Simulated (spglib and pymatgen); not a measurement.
Space group P321 (No. 150); a = 8.5409 Å, b = 8.5409 Å, c = 5.2352 Å, α = 90.00°, β = 90.00°, γ = 120.00°

| atom | site | symmetry | x | y | z |
|---|---|---|---|---|---|
| Zn | 3f | .2. | 0.7490 | 0.7490 | 0.5000 |
| P | 2d | 3.. | 0.3333 | 0.6667 | 0.4551 |
| Pb | 3e | .2. | 0.0000 | 0.5940 | 0.0000 |
| W | 1a | 32. | 0.0000 | 0.0000 | 0.0000 |
| O | 6g | 1 | 0.2154 | 0.1261 | 0.2145 |
| O | 2d | 3.. | 0.6667 | 0.3333 | 0.2514 |
| O | 6g | 1 | 0.1961 | 0.4775 | 0.3382 |

Problem. List the spots of the zero-order Laue zone for the beam along [210].

Solution. one of each Friedel pair, out to 0.70 1/Å (kinematic intensities, thin crystal, no double diffraction; above 0.5 % of the strongest):

| hkl | g (1/Å) | d (Å) | I (%) |
|---|---|---|---|
| 001 | 0.191 | 5.235 | 24 |
| 1 -2 0 | 0.234 | 4.270 | 14 |
| 1 -2 1 | 0.302 | 3.309 | 83 |
| 1 -2 -1 | 0.302 | 3.309 | 83 |
| 002 | 0.382 | 2.618 | 100 |
| 1 -2 2 | 0.448 | 2.232 | 8.6 |
| 1 -2 -2 | 0.448 | 2.232 | 8.6 |
| 2 -4 0 | 0.468 | 2.135 | 16 |
| 2 -4 1 | 0.506 | 1.977 | 5.9 |
| 2 -4 -1 | 0.506 | 1.977 | 5.9 |
| 003 | 0.573 | 1.745 | 21 |
| 2 -4 2 | 0.604 | 1.655 | 6.0 |
| 2 -4 -2 | 0.604 | 1.655 | 6.0 |
| 1 -2 3 | 0.619 | 1.615 | 20 |
| 1 -2 -3 | 0.619 | 1.615 | 20 |
| 3 -6 0 | 0.703 | 1.423 | 24 |

The structure is the DFT-relaxed one (GGA, GGA+U or r2SCAN) of Materials Project entry mp-1190321. Analysis: spglib and pymatgen, 0.01 Å.
